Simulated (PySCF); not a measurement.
Gas-phase reaction: 4 NH2 ⇌ N2H2 + 2 NH3

Energies from PySCF, thermal terms from the rigid-rotor harmonic-oscillator model, ideal gas at 1 bar. The comparison is the NASA 1993 polynomial table, which mixes measured and estimated data. † marks an energy on the PBE0/def2-TZVP geometry and frequencies; other levels use their own. CCSD(T) freezes the core. Open shells (unrestricted): NH2 (multiplicity 2); the rest are closed-shell singlets. B3LYP is the form with VWN-RPA correlation. CCSD(T) isn't extrapolated to the basis-set limit. The table's entry may be an old estimate for NH2, N2H2 (not checked at source).

| level | ΔH°(298 K), kJ |
|---|---|
| table | -636.6 |
| B3LYP/def2-TZVP† | -592.5 |
| CCSD(T)/def2-SVP† | -605.3 |
| CCSD(T)/def2-TZVPP† | … |
| HF/def2-TZVP† | -303.4 |
| PBE/def2-SVP | … |
| PBE0/def2-QZVP† | … |
| PBE0/def2-SVP† | … |
| PBE0/def2-TZVP | -601.4 |
| ωB97M-V/def2-TZVP† | -634.7 |

### Question
Some entries are withheld; supply them.

### Answer

- CCSD(T)/def2-TZVPP†, ΔH°(298 K), kJ: -609.6
- PBE/def2-SVP, ΔH°(298 K), kJ: -664.6
- PBE0/def2-QZVP†, ΔH°(298 K), kJ: -598.6
- PBE0/def2-SVP†, ΔH°(298 K), kJ: -616.6
